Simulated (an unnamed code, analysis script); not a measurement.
# VO2: energy against the total moment

Aim: the energy of VO2 as its total moment is fixed at a series of values, and its answer to a field.

Program: the unnamed code. Level of theory: PBEsol with U = 3.2 eV on V d (ortho-atomic projectors), PAW set soft_1 (files made for PBE). Results are calculated unless marked as measured.

Report form: the programs' logs are mostly left out.

The database entry behind the starting cell differs from later determinations by our own check (a about 0.6 % short), so it need not match the best structure at ambient conditions.

In doubt: warnings of the run leave room for a lower electronic state (step 7), so energies may not be the lowest and differences between runs may mislead.

## 1. Set-up

The structure is tetragonal, space group P4_2/mnm (No. 136). The conventional cell has a = 4.530 Å, b = 4.530 Å, c = 2.869 Å, α = 90.00°, β = 90.00°, γ = 90.00°. Nearest to V lie 6 O at 1.90 to 1.95 Å. O has 3 V at 1.90 to 1.95 Å nearest. Farther neighbours and most contacts between anions are not listed.

The cell of this run holds 6 atoms, 2 of them with a starting moment; values «a cell» refer to the cell of the run in question.

## 2. Starting state

A collinear run comes first: it shows whether moments survive, and how large they are.

input.yaml

```yaml
crystal:
  lattice:
    - [4.53, 0.0, 0.0]
    - [0.0, 4.53, 0.0]
    - [0.0, 0.0, 2.869]
  atoms:
    - { symbol: V, position: [0.0, 0.0, 0.0], spin: 2.0 }
    - { symbol: V, position: [0.5, 0.5, 0.5], spin: 2.0 }
    - { symbol: O, position: [0.305, 0.305, 0.0] }
    - { symbol: O, position: [0.195, 0.805, 0.5] }
    - { symbol: O, position: [0.695, 0.695, 0.0] }
    - { symbol: O, position: [0.805, 0.195, 0.5] }
magnetization:
  spin_polarized: true
kpoints:
  mp_grid: { grid: [4, 4, 7] }
hamiltonian:
  xc: pbesol
  hubbard:
    projectors: ortho-atomic
    sites: [{ species: V, l: d, u_eff: 3.2 }]
  pseudopotentials: { kind: paw, paw: { folder: soft_1 }, xc_functional: pbe }
scf:
  occupations: { method: fermi_dirac, width: 0.02 }
  max_iter: 120
  convergence: { dr2_threshold: 1.0e-08 }
output:
  write_density: true
  write_potential: true
  elf: true
  volumetric_format: npy
```

The run is started by

```console
$ dft run input.yaml --threads 4 --pin off --max-ram 8192MiB --backend cpu --events-out ev --progress --plain --runs-dir out
```

The job ended after 37 s (4 threads of Intel Xeon Platinum 8375C at 2.90GHz (Ice Lake), shared host; peak memory 0.81 GiB; 2.3 min of CPU time).

Spin moment in the atom's sphere by atom:

```
atom  spin moment in the atom's sphere (μB)
  V1                                  0.928
  V2                                  0.928
  O3                                 -0.106
  O4                                 -0.106
  O5                                 -0.106
  O6                                 -0.106
```

Tables count atoms from 1; parts of the log count from 0.

The run ends ferromagnetic on the main sites, with smaller opposed moments on others, with a net moment of 2 μB a cell. Only this order was typed.

Spin density in the ab plane at fractional z = 0.000, with atoms of V and O within 0.2 Å of it.

Values in e/Å³, 14 rows by 14 columns, each cell a mean:
```
 0.9  0.4  0.1  0.0  0.0  0.0  0.0  0.0  0.0  0.0  0.0  0.1  0.2  0.8
 0.3  0.1  0.0  0.0  0.0  0.0  0.0  0.0  0.0  0.0  0.0  0.0  0.0  0.2
 0.1  0.0  0.0  0.0  0.0  0.0  0.0  0.0  0.0 -0.1 -0.1  0.0  0.0  0.1
 0.0  0.0  0.0  0.0  0.0  0.0  0.0  0.0 -0.1 -0.2 -0.2 -0.1  0.0  0.0
 0.0  0.0  0.0  0.0  0.0  0.0  0.0  0.0 -0.1 -0.2 -0.2 -0.1  0.0  0.0
 0.0  0.0  0.0  0.0  0.0  0.0  0.0  0.0  0.0 -0.1 -0.1  0.0  0.0  0.0
 0.0  0.0  0.0  0.0  0.0  0.0  0.0  0.0  0.0  0.0  0.0  0.0  0.0  0.0
 0.0  0.0  0.0  0.0  0.0  0.0  0.0  0.0  0.0  0.0  0.0  0.0  0.0  0.0
 0.0  0.0  0.0 -0.1 -0.2 -0.1  0.0  0.0  0.0  0.0  0.0  0.0  0.0  0.0
 0.0  0.0  0.0 -0.1 -0.2 -0.2  0.0  0.0  0.0  0.0  0.0  0.0  0.0  0.0
 0.0  0.0  0.0 -0.1 -0.1 -0.1  0.0  0.0  0.0  0.0  0.0  0.0  0.0  0.0
 0.2  0.1  0.0  0.0  0.0  0.0  0.0  0.0  0.0  0.0  0.0  0.0  0.0  0.1
 0.7  0.3  0.1  0.0  0.0  0.0  0.0  0.0  0.0  0.0  0.0  0.0  0.1  0.4
 1.3  0.7  0.2  0.0  0.0  0.0  0.0  0.0  0.0  0.0  0.0  0.1  0.3  0.9
```
Columns run along a (4.5 Å), rows up along b (4.5 Å). Atoms in or near the plane, at fractional coordinates: V at (0.00, 0.00), O at (0.30, 0.30), O at (0.70, 0.70).

Valence density in the ab plane at fractional z = 0.000, with atoms of V and O within 0.2 Å of it. It is the smooth field of the valence electrons, not physical close to the nuclei.

Ten steps, logarithmic in the rise over the least value, from '_' (0 e/Å³) to '@' (15 e/Å³), each cell a mean:
```
@@%%++..__________..::--**%%
##++--..______..::--==--==**
--::..________::==****++----
..__________..--**%%%%**==::
____________..--**%%%%**--..
________......--==****==::__
____..::::::::::------::..__
__..::==++==--::......______
__::==**####==::..__________
..::==##%%##++::..__________
::::==**##**==::________....
++==--======::..______..--++
%%##==::::::..________::++%%
@@%%++::..__________..--##@@
```
Columns run along a (4.5 Å), rows up along b (4.5 Å). Atoms in or near the plane, at fractional coordinates: V at (0.00, 0.00), O at (0.30, 0.30), O at (0.70, 0.70).

ELF in the ab plane at fractional z = 0.000, with atoms of V and O within 0.2 Å of it. It is the smooth field of the valence electrons, not physical close to the nuclei.

Values, 14 rows by 14 columns, each cell a mean:
```
0.72 0.67 0.34 0.06 0.04 0.03 0.02 0.08 0.26 0.36 0.27 0.15 0.44 0.66
0.57 0.41 0.13 0.05 0.04 0.03 0.06 0.31 0.63 0.74 0.69 0.36 0.24 0.44
0.16 0.10 0.05 0.06 0.04 0.03 0.17 0.57 0.80 0.79 0.79 0.75 0.36 0.15
0.06 0.05 0.05 0.04 0.03 0.04 0.27 0.68 0.78 0.52 0.50 0.79 0.69 0.27
0.06 0.03 0.03 0.03 0.04 0.06 0.25 0.64 0.77 0.53 0.52 0.79 0.74 0.36
0.03 0.02 0.04 0.09 0.13 0.12 0.16 0.44 0.74 0.77 0.78 0.80 0.63 0.26
0.02 0.09 0.28 0.49 0.55 0.45 0.22 0.19 0.44 0.64 0.68 0.57 0.31 0.08
0.05 0.31 0.63 0.78 0.78 0.74 0.52 0.22 0.16 0.25 0.27 0.17 0.06 0.02
0.12 0.51 0.79 0.76 0.61 0.70 0.74 0.45 0.12 0.06 0.04 0.03 0.03 0.03
0.12 0.49 0.80 0.67 0.39 0.61 0.78 0.55 0.13 0.04 0.03 0.04 0.04 0.04
0.09 0.27 0.69 0.78 0.67 0.76 0.78 0.49 0.09 0.03 0.04 0.06 0.05 0.06
0.40 0.24 0.28 0.69 0.80 0.79 0.63 0.28 0.04 0.03 0.05 0.05 0.13 0.34
0.68 0.53 0.24 0.27 0.49 0.51 0.31 0.09 0.02 0.03 0.05 0.10 0.41 0.67
0.69 0.68 0.40 0.09 0.12 0.12 0.05 0.02 0.03 0.06 0.06 0.16 0.57 0.72
```
Columns run along a (4.5 Å), rows up along b (4.5 Å). Atoms in or near the plane, at fractional coordinates: V at (0.00, 0.00), O at (0.30, 0.30), O at (0.70, 0.70).

## 3. Mesh refined

Levels at the Fermi energy are partly filled, so moments and energy differences can hang on the k-mesh, and the state is solved again on a denser one.

input.yaml, the sections that differ from step 2:

```yaml
crystal:
  lattice:
    - [4.53, 0.0, 0.0]
    - [0.0, 4.53, 0.0]
    - [0.0, 0.0, 2.869]
  atoms:
    - { symbol: V, position: [0.0, 0.0, 0.0], spin: 0.93 }
    - { symbol: V, position: [0.5, 0.5, 0.5], spin: 0.93 }
    - { symbol: O, position: [0.305, 0.305, 0.0] }
    - { symbol: O, position: [0.195, 0.805, 0.5] }
    - { symbol: O, position: [0.695, 0.695, 0.0] }
    - { symbol: O, position: [0.805, 0.195, 0.5] }
kpoints:
  mp_grid: { grid: [9, 9, 13] }
basis:
  ecutwfc: 420.0
checkpoint:
  read: start
  write: ck
  compress: false
  write_wavefunctions: false
  write_every: 100000
# magnetization, hamiltonian, scf: as in step 2
# output: removed
```

It took 55 s on 4 threads; peak memory 3.1 GiB; 3.5 min of CPU time.

Spin moment in the atom's sphere by atom:

```
atom  spin moment in the atom's sphere (μB)
  V1                                  0.930
  V2                                  0.930
  O3                                 -0.107
  O4                                 -0.107
  O5                                 -0.107
  O6                                 -0.107
```

The run ends ferromagnetic on the main sites, with smaller opposed moments on others, with a net moment of 2 μB a cell, against 2 μB on the first mesh.

## 4. Without spin

The state without spin is the zero of E(M).

input.yaml, the sections that differ from step 3:

```yaml
crystal:
  lattice:
    - [4.53, 0.0, 0.0]
    - [0.0, 4.53, 0.0]
    - [0.0, 0.0, 2.869]
  atoms:
    - { symbol: V, position: [0.0, 0.0, 0.0] }
    - { symbol: V, position: [0.5, 0.5, 0.5] }
    - { symbol: O, position: [0.305, 0.305, 0.0] }
    - { symbol: O, position: [0.195, 0.805, 0.5] }
    - { symbol: O, position: [0.695, 0.695, 0.0] }
    - { symbol: O, position: [0.805, 0.195, 0.5] }
# kpoints, hamiltonian, scf, basis: as in step 3
# magnetization: removed
# checkpoint: removed
```

The run is started by

```console
$ dft run input.yaml --threads 1 --pin off --max-ram 2048MiB --backend cpu --events-out ev --progress --plain --runs-dir out
```

The job ended after 11 s (1 thread; peak memory 0.48 GiB).

The free collinear run lies 1061 meV below it.

## 5. Without spin, levels printed

Changes to input.yaml since step 4:

```diff
@@ -26 +26,3 @@
   ecutwfc: 420.0
+output:
+  eigenvalues: true
```

It took 11 s on 1 thread; peak memory 0.47 GiB.

## 6. Total moment fixed at 0.273 μB

Two Fermi levels, one a spin, hold the total moment exactly, which reaches states that a free run would leave.

input.yaml, the sections that differ from step 5:

```yaml
crystal:
  lattice:
    - [4.53, 0.0, 0.0]
    - [0.0, 4.53, 0.0]
    - [0.0, 0.0, 2.869]
  atoms:
    - { symbol: V, position: [0.0, 0.0, 0.0], spin: 0.1365 }
    - { symbol: V, position: [0.5, 0.5, 0.5], spin: 0.1365 }
    - { symbol: O, position: [0.305, 0.305, 0.0] }
    - { symbol: O, position: [0.195, 0.805, 0.5] }
    - { symbol: O, position: [0.695, 0.695, 0.0] }
    - { symbol: O, position: [0.805, 0.195, 0.5] }
magnetization:
  spin_polarized: true
  initial_magnetization: 0.273
  spin_locking: { lock_magnetization: hard }
# kpoints, hamiltonian, scf, basis: as in step 5
# output: removed
```

It took 9 min on 1 thread; peak memory 1.2 GiB.

The energy is -381 meV from the state without spin, and the largest site carries 0.166 μB.

## 7. Total moment fixed at 0.545 μB

input.yaml, the sections that differ from step 6:

```yaml
crystal:
  lattice:
    - [4.53, 0.0, 0.0]
    - [0.0, 4.53, 0.0]
    - [0.0, 0.0, 2.869]
  atoms:
    - { symbol: V, position: [0.0, 0.0, 0.0], spin: 0.2725 }
    - { symbol: V, position: [0.5, 0.5, 0.5], spin: 0.2725 }
    - { symbol: O, position: [0.305, 0.305, 0.0] }
    - { symbol: O, position: [0.195, 0.805, 0.5] }
    - { symbol: O, position: [0.695, 0.695, 0.0] }
    - { symbol: O, position: [0.805, 0.195, 0.5] }
magnetization:
  spin_polarized: true
  initial_magnetization: 0.545
  spin_locking: { lock_magnetization: hard }
# kpoints, hamiltonian, scf, basis: as in step 6
```

Elapsed: 12 min, on 1 thread; peak memory 1.3 GiB.

The energy is -416 meV from the state without spin, and the largest site carries 0.317 μB.

For the energy from the run without spin, step 6 gave -381 meV; this run, with fixed moment 0.545 μB/cell, gives -416 meV.

## 8. Total moment fixed at 0.818 μB

input.yaml, the sections that differ from step 7:

```yaml
crystal:
  lattice:
    - [4.53, 0.0, 0.0]
    - [0.0, 4.53, 0.0]
    - [0.0, 0.0, 2.869]
  atoms:
    - { symbol: V, position: [0.0, 0.0, 0.0], spin: 0.409 }
    - { symbol: V, position: [0.5, 0.5, 0.5], spin: 0.409 }
    - { symbol: O, position: [0.305, 0.305, 0.0] }
    - { symbol: O, position: [0.195, 0.805, 0.5] }
    - { symbol: O, position: [0.695, 0.695, 0.0] }
    - { symbol: O, position: [0.805, 0.195, 0.5] }
magnetization:
  spin_polarized: true
  initial_magnetization: 0.818
  spin_locking: { lock_magnetization: hard }
# kpoints, hamiltonian, scf, basis: as in step 7
```

Run time: 16 min. Hardware: 1 thread; peak memory 1.5 GiB.

The run was cut off at the time left to it in the session, and no result is taken from it.

## 9. Total moment fixed at 1.909 μB

input.yaml, the sections that differ from step 8:

```yaml
crystal:
  lattice:
    - [4.53, 0.0, 0.0]
    - [0.0, 4.53, 0.0]
    - [0.0, 0.0, 2.869]
  atoms:
    - { symbol: V, position: [0.0, 0.0, 0.0], spin: 0.9545 }
    - { symbol: V, position: [0.5, 0.5, 0.5], spin: 0.9545 }
    - { symbol: O, position: [0.305, 0.305, 0.0] }
    - { symbol: O, position: [0.195, 0.805, 0.5] }
    - { symbol: O, position: [0.695, 0.695, 0.0] }
    - { symbol: O, position: [0.805, 0.195, 0.5] }
magnetization:
  spin_polarized: true
  initial_magnetization: 1.909
  spin_locking: { lock_magnetization: hard }
# kpoints, hamiltonian, scf, basis: as in step 8
```

It took 9.4 min on 1 thread; peak memory 1.2 GiB.

The energy is -1022 meV from the state without spin, and the largest site carries 0.885 μB.

Between step 6 and this run (fixed moment 1.909 μB/cell) the value for the energy from the run without spin moves from -381 meV to -1022 meV.

## 10. Total moment fixed at 3 μB

input.yaml, the sections that differ from step 9:

```yaml
crystal:
  lattice:
    - [4.53, 0.0, 0.0]
    - [0.0, 4.53, 0.0]
    - [0.0, 0.0, 2.869]
  atoms:
    - { symbol: V, position: [0.0, 0.0, 0.0], spin: 1.5 }
    - { symbol: V, position: [0.5, 0.5, 0.5], spin: 1.5 }
    - { symbol: O, position: [0.305, 0.305, 0.0] }
    - { symbol: O, position: [0.195, 0.805, 0.5] }
    - { symbol: O, position: [0.695, 0.695, 0.0] }
    - { symbol: O, position: [0.805, 0.195, 0.5] }
magnetization:
  spin_polarized: true
  initial_magnetization: 3.0
  spin_locking: { lock_magnetization: hard }
# kpoints, hamiltonian, scf, basis: as in step 9
```

Wall time 6.1 min (1 thread); peak memory 1.3 GiB.

The energy is -87.4 meV from the state without spin, and the largest site carries 1.02 μB.

The other 6 runs of this kind were made alike; their results stand in the table below.

## 11. No field, tight threshold

A field gives a second route to the same curve. A thousand tesla shift each spin by 58 meV, and the threshold is tightened so that small induced moments are resolved.

input.yaml, the sections that differ from step 10:

```yaml
crystal:
  lattice:
    - [4.53, 0.0, 0.0]
    - [0.0, 4.53, 0.0]
    - [0.0, 0.0, 2.869]
  atoms:
    - { symbol: V, position: [0.0, 0.0, 0.0], spin: 0.93 }
    - { symbol: V, position: [0.5, 0.5, 0.5], spin: 0.93 }
    - { symbol: O, position: [0.305, 0.305, 0.0] }
    - { symbol: O, position: [0.195, 0.805, 0.5] }
    - { symbol: O, position: [0.695, 0.695, 0.0] }
    - { symbol: O, position: [0.805, 0.195, 0.5] }
magnetization:
  spin_polarized: true
scf:
  occupations: { method: fermi_dirac, width: 0.02 }
  max_iter: 120
  convergence: { dr2_threshold: 1.0e-10 }
# kpoints, hamiltonian, basis: as in step 10
```

Wall time 13 min (1 thread); peak memory 1.2 GiB.

The net moment is 2 μB a cell.

## 12. Field of 1000 T

Changes to input.yaml since step 11:

```diff
@@ -14,2 +14,3 @@
   spin_polarized: true
+  magnetic_field: 1000.0
 kpoints:
```

The job ended after 71 s (1 thread; peak memory 1.1 GiB).

The net moment is 2 μB a cell.

The other 3 runs of this kind were made alike; their results stand in the table below.

## 13. The curves

Energy less the state without spin against total moment:

```
total moment (μB/cell)  energy less the state without spin (meV/cell)
                  0.00                                              0
                  0.27                                           -381
                  0.55                                           -416
                  1.09                                           -642
                  1.36                                           -771
                  1.64                                           -903
                  1.91                                          -1022
                  2.18                                           -920
                  2.46                                           -666
                  2.73                                           -382
                  3.00                                          -87.4
```

The field that holds a moment is half the difference of the two Fermi levels over μB.

Table of field that holds the moment by total moment:

```
total moment (μB/cell)  field that holds the moment (T)
                  0.27                            -1197
                  0.55                            -6235
                  1.09                            -7972
                  1.36                            -8346
                  1.64                            -8236
                  1.91                            -7408
                  2.18                            14793
                  2.46                            17555
                  2.73                            18356
                  3.00                            19116
```

Site moments:

```
total (μB)  V no. 1 (μB)  V no. 2 (μB)  O no. 3 (μB)  O no. 4 (μB)  O no. 5 (μB)  O no. 6 (μB)
     0.273        0.1664        0.1664       -0.0387       -0.0387       -0.0387       -0.0387
     0.545        0.3165        0.3165        -0.063        -0.063        -0.063        -0.063
     1.091        0.5376        0.5376       -0.0727       -0.0727       -0.0727       -0.0727
     1.364        0.6481        0.6481       -0.0783       -0.0783       -0.0783       -0.0783
     1.636        0.7604        0.7604       -0.0848       -0.0848       -0.0848       -0.0848
     1.909        0.8853        0.8853       -0.0996       -0.0996       -0.0996       -0.0996
     2.182        0.9436        0.9436       -0.0745       -0.0745       -0.0745       -0.0745
     2.455        0.9683        0.9683       -0.0293       -0.0293       -0.0293       -0.0293
     2.727        0.9873        0.9873        0.0198        0.0198        0.0198        0.0198
         3         1.015         1.015        0.0628        0.0628        0.0628        0.0628
```

The total moment stays at 2 μB/cell for field from 0 to 1000 T.

The curve does not join the state without spin smoothly (the slope dE/dM at the first moment does not lead to it, since local moments or a jump lie between), so that state is only the zero of energy, and no Stoner or Landau analysis is made.

## 14. Results

```json
{
  "state of the free run": "ferromagnetic",
  "net moment of the free run": "2 μB",
  "energy of the free run from the state without spin": "-1061 meV a cell",
  "lowest of the fixed moments tried": "M = 1.909 μB, -1022 meV",
  "dM/dB between 0 and 100 T": "0 μB a cell per 1000 T"
}
```

At this level the system is magnetic: the free run keeps 0.930 μB on the largest site. No other order was typed. The free run, at 2.00 μB, lies 1061 meV under the state without spin and so below every fixed moment tried: the minimum falls between two of them. Among the fixed moments, E(M) falls 1022 meV below the state without spin and is lowest near 1.909 μB on this grid. The field acts on spins alone. The 16 fixed-moment and field runs took 2 h of wall time, added up.

[Logs and program files are shortened in this print: banners, set-up blocks, solver, clock and traceback lines can be left out without a mark of their own.]

[Logs are printed without paths, hosts, clocks, repeated set-up lines and the standing remarks that a program may print on its own settings, such as how far it seeks lower states.]

[Hosts, paths, dates, database ids (printed as entryN), source tags and the programs' standing remarks are cut or masked in the printed files.]
